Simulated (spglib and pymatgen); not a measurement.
**InAsPd5: one structure**

InAsPd5: tetragonal, a = 4.0165 Å, b = 4.0165 Å, c = 7.0343 Å, α = 90.00°, β = 90.00°, γ = 90.00°.

Q: Compute d for (110) and (230) and their interplanar angle.

A: d(110) = 2.840 Å, d(230) = 1.114 Å, angle between normals 11.3°; both lie in the zone [001].

Q: Compute d for (-1 3 3) and (-2 -1 3) and their interplanar angle.

A: d(-1 3 3) = 1.117 Å, d(-2 -1 3) = 1.426 Å, angle between normals 79.0°; both lie in the zone [12 -3 7].

Q: Compute d for (310) and (110) and their interplanar angle.

A: d(310) = 1.270 Å, d(110) = 2.840 Å, angle between normals 26.6°; both lie in the zone [001].

The structure is the DFT-relaxed one (GGA, GGA+U or r2SCAN) of Materials Project entry mp-1025293. Worked out with spglib and pymatgen to 0.01 Å.
